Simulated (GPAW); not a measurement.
**Work function of W2NO2 MXene monolayer at several levels**

Aim: the work function of both faces of W2NO2 MXene monolayer, and its spread over functionals and bases.

Program: GPAW 26.7.0. Level of theory: GPAW, PAW setups; layer in a repeated cell with vacuum, relaxation of atoms and in-plane cell, in the first sound run; inputs show where later runs differ. Results are calculated unless marked as measured.

## Step 1: The starting structure

The cell holds 5 atoms: 2 O, 2 W and 1 N. Cell: a = 3.054 Å, b = 3.054 Å, c = 22.757 Å, α = 90.0°, β = 90.0°, γ = 120.0°. Vacuum lies along c.

## Step 2: Relaxation

The atoms are relaxed first, since the surface dipole, and with it the work function, follows the positions of the outer layers.

File run.py:

```python
import json
import numpy as np
from ase import Atoms
from ase.filters import FrechetCellFilter
from ase.optimize import BFGS
from gpaw import GPAW, PW

slab = Atoms(
    ['O', 'W', 'N', 'W', 'O'],
    positions=[
        [-0.00000, 1.76317, 9.00000],
        [1.52695, 0.88159, 10.17352],
        [0.00000, 0.00000, 11.37851],
        [-0.00000, 1.76317, 12.58350],
        [1.52695, 0.88159, 13.75701]],
    cell=[[3.05391, 0.0, 0.0], [-1.52695, 2.64476, 0.0], [0.0, 0.0, 22.757]],
    pbc=[True, True, True])

slab.calc = GPAW(mode=PW(600), xc='PBE', kpts={'size': (12, 12, 1), 'gamma': True},
                 occupations={'name': 'fermi-dirac', 'width': 0.05}, nbands='160%',
                 convergence={'density': 1e-05}, maxiter=200,
                 symmetry={'tolerance': 1e-3}, txt='slab.txt')
result = {}
# The in-plane cell is free; stress needs a cell that repeats along all three vectors
path = []
opt = BFGS(FrechetCellFilter(slab, mask=[1, 1, 0, 0, 0, 1]), maxstep=0.2)
opt.attach(lambda: path.append((slab.get_potential_energy(), slab.positions.tolist(), slab.get_forces().tolist())))
result['relaxed'] = bool(opt.run(fmax=0.02, steps=45))
result['path'] = path
result['cell'] = slab.cell.tolist()
print('in-plane lattice', slab.cell.cellpar().round(4)[[0, 1, 5]])
energy = slab.get_potential_energy()
fermi = slab.calc.get_fermi_level()
v = slab.calc.get_electrostatic_potential().mean((0, 1)) - fermi
n = slab.calc.get_pseudo_density().mean((0, 1))
L = slab.cell[2, 2]
z = np.arange(len(v)) * L / len(v)
low, high = slab.positions[:, 2].min(), slab.positions[:, 2].max()
below, above = np.interp([low - 6.8, high + 6.8], z, v)
slopes = [np.interp(x, z, np.gradient(v, z)) for x in (low - 6.8, high + 6.8)]
eps = np.array([[slab.calc.get_eigenvalues(k, s) for k in range(len(slab.calc.get_ibz_k_points()))]
                for s in range(slab.calc.get_number_of_spins())]) - fermi
top, bottom = eps[eps < 0].max(), eps[eps > 0].min()
dipole = slab.get_dipole_moment()[2]
print(f'energy {energy:.4f} eV, Fermi level {fermi:.4f} eV, dipole {dipole:.5f} e A')
print(f'potential 6.8 A off the faces, from the Fermi level: lower {below:.4f} eV, upper {above:.4f} eV')
print(f'slope of the potential there: lower {slopes[0]:.5f}, upper {slopes[1]:.5f} eV/A')
print(f'nearest levels on the mesh: {top:.4f} and {bottom:.4f} eV')
print('magnetic moment', round(slab.get_magnetic_moment(), 3))
result.update(energy=energy, fermi=fermi, dipole=dipole, below=below, above=above, slopes=slopes, edges=[top, bottom],
              z=z.tolist(), v=v.tolist(), n=n.tolist(), positions=slab.positions.tolist(),
              forces=slab.get_forces(apply_constraint=False).tolist(), moments=slab.get_magnetic_moments().tolist())
json.dump(result, open('result.json', 'w'))
```

The run is started by

```sh
> OMP_NUM_THREADS=1 OPENBLAS_NUM_THREADS=1 python run.py
```

The log of the run:

```text
Step          Energy          fmax
BFGS:    0      -45.557236        0.993492
BFGS:    1      -45.590760        0.589405
BFGS:    2      -45.602307        0.325792
BFGS:    3      -45.602363        0.244107
BFGS:    4      -45.595113        0.047962
BFGS:    5      -45.594759        0.045710
BFGS:    6      -45.472323        2.095075
BFGS:    7      -45.536265        1.254607
BFGS:    8      -45.615550        0.710849
BFGS:    9      -45.626622        0.517439
BFGS:   10      -45.626079        0.481341
BFGS:   11      -45.627134        0.414094
BFGS:   12      -45.630269        0.761565
BFGS:   13      -45.668545        2.296870
BFGS:   14      -45.503423        3.882879
BFGS:   15      -45.739103        2.594671
BFGS:   16      -45.829109        1.903011
BFGS:   17      -45.987013        0.342334
BFGS:   18      -45.982923        0.085058
BFGS:   19      -45.988293        0.009610
in-plane lattice [  2.7975   2.7975 119.9999]
energy -45.9755 eV, Fermi level -0.6410 eV, dipole 0.00034 e A
potential 6.8 A off the faces, from the Fermi level: lower 6.9855 eV, upper 6.9844 eV
slope of the potential there: lower 0.00008, upper 0.00052 eV/A
nearest levels on the mesh: -0.0018 and 0.0634 eV
magnetic moment 0.0
```

Run time: 38 min. Hardware: 1 thread of Intel Xeon Platinum 8259CL at 2.50GHz (Skylake/Cascade Lake), shared host; peak memory 0.87 GiB.

Numbers from this step:

```yaml
dipole_along_the_normal: 3.44e-4 e·Å
levels_nearest_the_fermi_level_on_the_mesh: -0.001825, 0.06338 eV from the Fermi level
```

The electrostatic potential energy of an electron (without an applied field's), less the Fermi level, planar mean oscillates, so the rows of the table below give means over windows of 1.85 Å about each position, cut where the curve ends. Its maxima inside the range that stand out by 2 % of the span (Å: eV): 9.0: -8.94, 10.9: -6.12, 11.9: -6.12, 13.7: -8.94. Its minima: 8.6: -12.5, 9.9: -32.3, 11.4: -15.0, 12.9: -32.3, 14.2: -12.5.

Table of electrostatic potential energy of an electron (without an applied field's), less the Fermi level, planar mean by z; means over each step:

z (Å), electrostatic potential energy of an electron (without an applied field's), less the Fermi level, planar mean (eV) and a bar from the least value:
```
     0.93        7.0 ##############################
     2.78        7.0 ##############################
     4.63        7.0 ##############################
     6.48        6.9 ##############################
     8.33       -3.1 ##################
    10.18      -18.9 
    12.03      -15.6 ####
    13.88      -11.9 ########
    15.73        6.6 ##############################
    17.58        7.0 ##############################
    19.43        7.0 ##############################
    21.28        7.0 ##############################
```

The pseudo valence density, planar mean oscillates, so the rows of the table below give means over windows of 1.35 Å about each position, cut where the curve ends. Its maxima inside the range that stand out by 2 % of the span (Å: e/Å³): 8.6: 1.09, 9.9: 1.89, 11.5: 0.820, 12.8: 1.89, 14.2: 1.09. Its minima: 9.1: 0.742, 10.8: 0.543, 12.0: 0.543, 13.7: 0.742.

The pseudo valence density, planar mean by z; means over each step:

| z (Å) | pseudo valence density, planar mean (e/Å³) |
| --- | --- |
| 4.73 | 5.0e-6 |
| 6.08 | 4.5e-4 |
| 7.43 | 0.0801 |
| 8.78 | 0.857 |
| 10.13 | 1.22 |
| 11.48 | 0.688 |
| 12.83 | 1.27 |
| 14.18 | 0.771 |
| 15.53 | 0.0377 |
| 16.88 | 2.3e-4 |
| 18.23 | 2.8e-6 |

The relaxation lowered the energy of the cell by 0.434 eV (energies extrapolated to zero smearing; the optimiser's log prints free energies). The largest force left on a free atom is 0.0096 eV/Å.

## Step 3: The slab's potential

With the geometry fixed, the planar mean of the potential gives the vacuum level on each side.

This step: GPAW, PAW setups; slab in vacuum (GPAW 26.7.0).

The cell differs from the one that the last finished run ended in (c 22.757 → 23.571 Å).

Edit run.py of step 2 so:

```diff
@@ -3,4 +3,2 @@
 from ase import Atoms
-from ase.filters import FrechetCellFilter
-from ase.optimize import BFGS
 from gpaw import GPAW, PW
@@ -10,23 +8,16 @@
     positions=[
-        [-0.00000, 1.76317, 9.00000],
-        [1.52695, 0.88159, 10.17352],
-        [0.00000, 0.00000, 11.37851],
-        [-0.00000, 1.76317, 12.58350],
-        [1.52695, 0.88159, 13.75701]],
-    cell=[[3.05391, 0.0, 0.0], [-1.52695, 2.64476, 0.0], [0.0, 0.0, 22.757]],
-    pbc=[True, True, True])
+        [0.00000, 1.61512, 9.00000],
+        [1.39873, 0.80756, 10.27719],
+        [-0.00000, 0.00000, 11.78557],
+        [0.00000, 1.61512, 13.29396],
+        [1.39873, 0.80756, 14.57114]],
+    cell=[[2.79748, 0.0, 0.0], [-1.39873, 2.42268, 0.0], [0.0, 0.0, 23.5711]],
+    pbc=[True, True, False])
 
-slab.calc = GPAW(mode=PW(600), xc='PBE', kpts={'size': (12, 12, 1), 'gamma': True},
+slab.calc = GPAW(mode=PW(500), xc='PBE', kpts={'size': (12, 12, 1), 'gamma': True},
                  occupations={'name': 'fermi-dirac', 'width': 0.05}, nbands='160%',
                  convergence={'density': 1e-05}, maxiter=200,
+                 poissonsolver={'dipolelayer': 'xy'},
                  symmetry={'tolerance': 1e-3}, txt='slab.txt')
 result = {}
-# The in-plane cell is free; stress needs a cell that repeats along all three vectors
-path = []
-opt = BFGS(FrechetCellFilter(slab, mask=[1, 1, 0, 0, 0, 1]), maxstep=0.2)
-opt.attach(lambda: path.append((slab.get_potential_energy(), slab.positions.tolist(), slab.get_forces().tolist())))
-result['relaxed'] = bool(opt.run(fmax=0.02, steps=45))
-result['path'] = path
-result['cell'] = slab.cell.tolist()
-print('in-plane lattice', slab.cell.cellpar().round(4)[[0, 1, 5]])
 energy = slab.get_potential_energy()
```

The log of the run:

```text
energy -44.8592 eV, Fermi level -0.8503 eV, dipole 0.00083 e A
potential 6.8 A off the faces, from the Fermi level: lower 6.9880 eV, upper 6.9694 eV
slope of the potential there: lower -0.00123, upper 0.00123 eV/A
nearest levels on the mesh: -0.0044 and 0.0627 eV
magnetic moment 0.0
```

Elapsed: 88 s, on 1 thread; peak memory 0.24 GiB.

This step gave:

* dipole along the normal: 8.26e-4 e·Å
* levels nearest the Fermi level on the mesh: -0.004362, 0.06268 eV from the Fermi level
* upper work function: 6.969 eV
* lower work function: 6.988 eV

The electrostatic potential energy of an electron (without an applied field's), less the Fermi level, planar mean oscillates, so the rows of the table below give means over windows of 1.89 Å about each position, cut where the curve ends. Its maxima inside the range that stand out by 2 % of the span (Å: eV): 9.4: -8.95, 11.3: -6.19, 12.3: -6.19, 14.1: -8.96. Its minima: 9.1: -12.7, 10.3: -32.3, 11.8: -15.0, 13.3: -32.3, 14.5: -12.7.

The electrostatic potential energy of an electron (without an applied field's), less the Fermi level, planar mean by z; means over each step:

| z (Å) | electrostatic potential energy of an electron (without an applied field's), less the Fermi level, planar mean (eV) |
| --- | --- |
| 0.94 | 6.99 |
| 2.83 | 6.99 |
| 4.73 | 6.99 |
| 6.62 | 6.96 |
| 8.51 | -1.01 |
| 10.40 | -19.1 |
| 12.29 | -13.8 |
| 14.18 | -14.0 |
| 16.07 | 6.42 |
| 17.96 | 6.96 |
| 19.85 | 6.97 |
| 21.74 | 6.97 |

The pseudo valence density, planar mean oscillates, so the rows of the table below give means over windows of 1.32 Å about each position, cut where the curve ends. Its maxima inside the range that stand out by 2 % of the span (Å: e/Å³): 9.1: 1.09, 10.4: 1.87, 11.9: 0.814, 13.2: 1.87, 14.5: 1.09. Its minima: 9.6: 0.736, 11.1: 0.531, 12.4: 0.531, 14.0: 0.737.

Pseudo valence density, planar mean against z; means over each step:

z (Å), pseudo valence density, planar mean (e/Å³) and a bar:
```
     5.94       0.00 
     7.26       0.01 
     8.58       0.56 #############
     9.90       1.25 ##############################
    11.22       0.75 ##################
    12.54       0.87 #####################
    13.86       1.17 ############################
    15.18       0.42 ##########
    16.50       0.00 
    17.82       0.00
```

Force by atom:

| atom | x (eV/Å) | y (eV/Å) | z (eV/Å) | size |
| --- | --- | --- | --- | --- |
| O1 | 0.0000 | 0.0000 | 0.0682 | 0.0682 |
| W2 | 0.0000 | 0.0000 | -0.0347 | 0.0347 |
| N3 | 0.0000 | 0.0000 | 0.0000 | 0.0000 |
| W4 | 0.0000 | 0.0000 | 0.0347 | 0.0347 |
| O5 | 0.0000 | 0.0000 | -0.0682 | 0.0682 |

The potential is flat to 0.001 eV/Å where it is read, so the vacuum is wide enough.

## Step 4: Self-consistent run: xc = "revPBE"

The same geometry under revPBE, to see how far the functional moves the levels against the vacuum.

Edit run.py of step 3 so:

```diff
@@ -16,3 +16,3 @@
 
-slab.calc = GPAW(mode=PW(500), xc='PBE', kpts={'size': (12, 12, 1), 'gamma': True},
+slab.calc = GPAW(mode=PW(500), xc='revPBE', kpts={'size': (12, 12, 1), 'gamma': True},
                  occupations={'name': 'fermi-dirac', 'width': 0.05}, nbands='160%',
```

The log of the run:

```text
energy -42.8658 eV, Fermi level -0.7300 eV, dipole 0.00083 e A
potential 6.8 A off the faces, from the Fermi level: lower 6.8495 eV, upper 6.8309 eV
slope of the potential there: lower -0.00123, upper 0.00123 eV/A
nearest levels on the mesh: -0.0059 and 0.0611 eV
magnetic moment 0.0
```

The job ended after 79 s (1 thread; peak memory 0.24 GiB).

This step gave:

```
levels nearest the Fermi level on the mesh : -0.005862, 0.06112 eV from the Fermi level
upper work function                        : 6.831 eV
lower work function                        : 6.850 eV
```

Table of electrostatic potential energy of an electron (without an applied field's), less the Fermi level, planar mean by z:

| z (Å) | electrostatic potential energy of an electron (without an applied field's), less the Fermi level, planar mean (eV) |
| --- | --- |
| 0.0 | 6.84 |
| 0.5 | 6.85 |
| 1.0 | 6.85 |
| 1.5 | 6.85 |
| 2.0 | 6.85 |
| 2.5 | 6.85 |
| 3.0 | 6.85 |
| 3.5 | 6.85 |
| 4.0 | 6.85 |
| 4.5 | 6.85 |
| 5.0 | 6.85 |
| 5.5 | 6.85 |
| 6.0 | 6.84 |
| 6.5 | 6.84 |
| 7.0 | 6.82 |
| 7.5 | 6.74 |
| 8.0 | 6.18 |
| 8.5 | 2.17 |
| 9.0 | -12.3 |
| 9.5 | -9.81 |
| 10.0 | -26.4 |
| 10.5 | -28.3 |
| 11.0 | -10.1 |
| 11.5 | -8.82 |
| 12.0 | -10.8 |
| 12.5 | -8.49 |
| 13.0 | -25.9 |
| 13.5 | -28.8 |
| 14.0 | -11.1 |
| 14.5 | -12.6 |
| 15.0 | 0.683 |
| 15.5 | 5.95 |
| 16.0 | 6.69 |
| 16.5 | 6.80 |
| 17.0 | 6.82 |
| 17.5 | 6.82 |
| 18.0 | 6.83 |
| 18.5 | 6.83 |
| 19.0 | 6.83 |
| 19.5 | 6.83 |
| 20.0 | 6.83 |
| 20.5 | 6.83 |
| 21.0 | 6.83 |
| 21.5 | 6.83 |
| 22.0 | 6.83 |
| 22.5 | 6.83 |
| 23.0 | 6.83 |

The pseudo valence density, planar mean oscillates, so the rows of the table below give means over windows of 1.32 Å about each position, cut where the curve ends. Its maxima inside the range that stand out by 2 % of the span (Å: e/Å³): 9.1: 1.09, 10.4: 1.87, 11.9: 0.814, 13.2: 1.87, 14.5: 1.09. Its minima: 9.6: 0.736, 11.1: 0.531, 12.4: 0.531, 14.0: 0.736.

Pseudo valence density, planar mean against z; means over each step:

| z (Å) | pseudo valence density, planar mean (e/Å³) |
| --- | --- |
| 5.94 | 7.0e-5 |
| 7.26 | 0.00790 |
| 8.58 | 0.558 |
| 9.90 | 1.25 |
| 11.22 | 0.753 |
| 12.54 | 0.870 |
| 13.86 | 1.17 |
| 15.18 | 0.415 |
| 16.50 | 0.00382 |
| 17.82 | 3.8e-5 |

Force by atom:

| atom | x (eV/Å) | y (eV/Å) | z (eV/Å) | size |
| --- | --- | --- | --- | --- |
| O1 | 0.000 | 0.000 | -0.188 | 0.188 |
| W2 | 0.000 | 0.000 | 0.050 | 0.050 |
| N3 | 0.000 | 0.000 | 0.000 | 0.000 |
| W4 | 0.000 | 0.000 | -0.050 | 0.050 |
| O5 | 0.000 | 0.000 | 0.188 | 0.188 |

The upper face's work function is 6.831 eV, against 6.969 eV in the first plane-wave PBE run at this geometry.

## Step 5: Self-consistent run: xc = "vdW-DF2"

The same geometry under vdW-DF2, to see how far the functional moves the levels against the vacuum (the van der Waals functionals take revPBE setups).

Edit run.py of step 4 so:

```diff
@@ -16,3 +16,3 @@
 
-slab.calc = GPAW(mode=PW(500), xc='revPBE', kpts={'size': (12, 12, 1), 'gamma': True},
+slab.calc = GPAW(mode=PW(500), xc='vdW-DF2', kpts={'size': (12, 12, 1), 'gamma': True},
                  occupations={'name': 'fermi-dirac', 'width': 0.05}, nbands='160%',
```

The log of the run:

```text
energy -372.4078 eV, Fermi level -1.2234 eV, dipole 0.00083 e A
potential 6.8 A off the faces, from the Fermi level: lower 7.5619 eV, upper 7.5433 eV
slope of the potential there: lower -0.00122, upper 0.00122 eV/A
nearest levels on the mesh: -0.0412 and 0.0194 eV
magnetic moment 0.0
```

Run time: 1.8 min. Hardware: 1 thread; peak memory 0.38 GiB.

This step gave:

| Property | Result |
| --- | --- |
| dipole along the normal | 8.27e-4 e·Å |
| levels nearest the Fermi level on the mesh | -0.04121, 0.01937 eV from the Fermi level |
| upper work function | 7.543 eV |
| lower work function | 7.562 eV |

The upper face's work function is 7.543 eV, against 6.969 eV in the first plane-wave PBE run at this geometry.

## Step 6: Self-consistent run: xc = "RPBE"

The same geometry under RPBE, to see how far the functional moves the levels against the vacuum.

Edit run.py of step 5 so:

```diff
@@ -16,3 +16,3 @@
 
-slab.calc = GPAW(mode=PW(500), xc='vdW-DF2', kpts={'size': (12, 12, 1), 'gamma': True},
+slab.calc = GPAW(mode=PW(500), xc='RPBE', kpts={'size': (12, 12, 1), 'gamma': True},
                  occupations={'name': 'fermi-dirac', 'width': 0.05}, nbands='160%',
```

The log of the run:

```text
energy -42.4805 eV, Fermi level -0.7191 eV, dipole 0.00083 e A
potential 6.8 A off the faces, from the Fermi level: lower 6.8465 eV, upper 6.8279 eV
slope of the potential there: lower -0.00122, upper 0.00122 eV/A
nearest levels on the mesh: -0.0065 and 0.0608 eV
magnetic moment 0.0
```

Wall time 90 s (1 thread); peak memory 0.24 GiB.

This step gave:

| Item | Value |
| --- | --- |
| dipole along the normal | 8.26e-4 e·Å |
| levels nearest the Fermi level on the mesh | -0.006549, 0.06079 eV from the Fermi level |
| upper work function | 6.828 eV |
| lower work function | 6.847 eV |

The electrostatic potential energy of an electron (without an applied field's), less the Fermi level, planar mean oscillates, so the rows of the table below give means over windows of 1.89 Å about each position, cut where the curve ends. Its maxima inside the range that stand out by 2 % of the span (Å: eV): 9.4: -9.06, 11.3: -6.29, 12.3: -6.29, 14.1: -9.07. Its minima: 9.1: -12.8, 10.3: -32.4, 11.8: -15.1, 13.3: -32.4, 14.5: -12.8.

Table of electrostatic potential energy of an electron (without an applied field's), less the Fermi level, planar mean by z; means over each step:

| z (Å) | electrostatic potential energy of an electron (without an applied field's), less the Fermi level, planar mean (eV) |
| --- | --- |
| 0.94 | 6.85 |
| 2.83 | 6.85 |
| 4.73 | 6.84 |
| 6.62 | 6.82 |
| 8.51 | -1.14 |
| 10.40 | -19.2 |
| 12.29 | -13.9 |
| 14.18 | -14.1 |
| 16.07 | 6.28 |
| 17.96 | 6.82 |
| 19.85 | 6.83 |
| 21.74 | 6.83 |

The upper face's work function is 6.828 eV, against 6.969 eV in the first plane-wave PBE run at this geometry.

## Step 7: OptPBE vdW: xc = "optPBE-vdW"

The same geometry under optPBE-vdW, to see how far the functional moves the levels against the vacuum (the van der Waals functionals take revPBE setups).

Edit run.py of step 6 so:

```diff
@@ -16,3 +16,3 @@
 
-slab.calc = GPAW(mode=PW(500), xc='RPBE', kpts={'size': (12, 12, 1), 'gamma': True},
+slab.calc = GPAW(mode=PW(500), xc='optPBE-vdW', kpts={'size': (12, 12, 1), 'gamma': True},
                  occupations={'name': 'fermi-dirac', 'width': 0.05}, nbands='160%',
```

The log of the run:

```text
energy -84.6439 eV, Fermi level -1.0838 eV, dipole 0.00083 e A
potential 6.8 A off the faces, from the Fermi level: lower 7.2956 eV, upper 7.2770 eV
slope of the potential there: lower -0.00126, upper 0.00126 eV/A
nearest levels on the mesh: -0.0283 and 0.0111 eV
magnetic moment 0.0
```

Elapsed: 99 s, on 1 thread; peak memory 0.39 GiB.

Numbers from this step:

| Property | Result |
| --- | --- |
| levels nearest the Fermi level on the mesh | -0.02831, 0.01115 eV from the Fermi level |
| upper work function | 7.277 eV |
| lower work function | 7.296 eV |

The electrostatic potential energy of an electron (without an applied field's), less the Fermi level, planar mean oscillates, so the rows of the table below give means over windows of 1.89 Å about each position, cut where the curve ends. Its maxima inside the range that stand out by 2 % of the span (Å: eV): 9.4: -8.89, 11.3: -6.17, 12.3: -6.17, 14.1: -8.90. Its minima: 9.1: -12.5, 10.3: -32.2, 11.8: -15.0, 13.3: -32.2, 14.5: -12.5.

The electrostatic potential energy of an electron (without an applied field's), less the Fermi level, planar mean by z; means over each step:

z (Å), electrostatic potential energy of an electron (without an applied field's), less the Fermi level, planar mean (eV) and a bar from the least value:
```
     0.94        7.3 ##############################
     2.83        7.3 ##############################
     4.73        7.3 ##############################
     6.62        7.3 ##############################
     8.51       -0.8 #####################
    10.40      -19.0 
    12.29      -13.8 ######
    14.18      -13.9 ######
    16.07        6.7 #############################
    17.96        7.3 ##############################
    19.85        7.3 ##############################
    21.74        7.3 ##############################
```

The upper face's work function is 7.277 eV, against 6.969 eV in the first plane-wave PBE run at this geometry.

(Part 1 of 2 ends here.)

[Logs are printed without paths, hosts, clocks, repeated set-up lines and the standing remarks that a program may print on its own settings, such as how far it seeks lower states.]

[Hosts, paths, dates, database ids (printed as entryN), source tags and the programs' standing remarks are cut or masked in the printed files.]
